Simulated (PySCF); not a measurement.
Isomers of C3H4O2. All species are isolated molecules in the gas phase. One relaxed conformer stands for each flexible species; it need not be the lowest. Strings in code marks are SMILES.

The four lowest singlet excitations (Tamm–Dancoff). All values below come from PBE-D3(BJ)/def2-TZVP // B3LYP-D3(BJ)/def2-TZVP run with PySCF. Excitations are Tamm–Dancoff values on a coarser integration grid. The basis has no diffuse functions, so Rydberg states are missing or too high.

```tsv
state	energy (eV)	wavelength (nm)	oscillator strength
S1	3.31	375	0.000
S2	5.25	236	0.006
S3	5.81	214	0.476
S4	6.02	206	0.000
```

### Question
Name which member gives these states.
(A) `O=CCC=O` (O–C–C–C torsion -70°, C–C–C–O torsion -126°)
(B) `O=C[C@@H]1CO1` (O–C–C–O torsion 155°)
(C) `O=C=CCO`
(D) `O=C/C=C/O` (O–C–C–C torsion 0°, C–C–O–H torsion 0°)

### Answer
D, `O=C/C=C/O` (O–C–C–C torsion 0°, C–C–O–H torsion 0°)
